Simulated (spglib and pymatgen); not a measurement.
**Dy(GePd)2 structure problem**

An unreduced description of a crystal follows.

```cif
data_DyGe2Pd2
_chemical_formula_sum 'Dy1 Ge2 Pd2'
_space_group_name_H-M_alt 'P 1'
_space_group_IT_number 1
_cell_length_a 15.51644
_cell_length_b 5.88930
_cell_length_c 4.22479
_cell_angle_alpha 68.981
_cell_angle_beta 82.176
_cell_angle_gamma 147.744
loop_
_space_group_symop_operation_xyz
  'x, y, z'
loop_
_atom_site_label
_atom_site_type_symbol
_atom_site_fract_x
_atom_site_fract_y
_atom_site_fract_z
_atom_site_occupancy
Dy1 Dy 0.65768 0.56117 0.45907 1
Ge1 Ge 0.27638 0.17987 0.84037 1
Ge2 Ge 0.03898 0.94247 0.07777 1
Pd1 Pd 0.40768 0.31117 0.20907 1
Pd2 Pd 0.90768 0.81117 0.70907 1
```

Question: Determine the space group and list the independent atoms.

Answer: Tetragonal, point group 4/mmm, Pearson symbol tI10; the primitive cell holds 5 atoms. Sites, in one of the equivalent choices of origin:

Space group I4/mmm (No. 139); a = 4.225 Å, b = 4.225 Å, c = 10.151 Å, α = 90.00°, β = 90.00°, γ = 90.00°

| atom | site | symmetry | x | y | z |
|---|---|---|---|---|---|
| Dy | 2a | 4/mmm | 0.0000 | 0.0000 | 0.0000 |
| Ge | 4e | 4mm | 0.0000 | 0.0000 | 0.3813 |
| Pd | 4d | -4m2 | 0.0000 | 0.5000 | 0.2500 |

The structure is the DFT-relaxed one (GGA, GGA+U or r2SCAN) of Materials Project entry mp-22180. By spglib and pymatgen, symprec 0.01 Å.
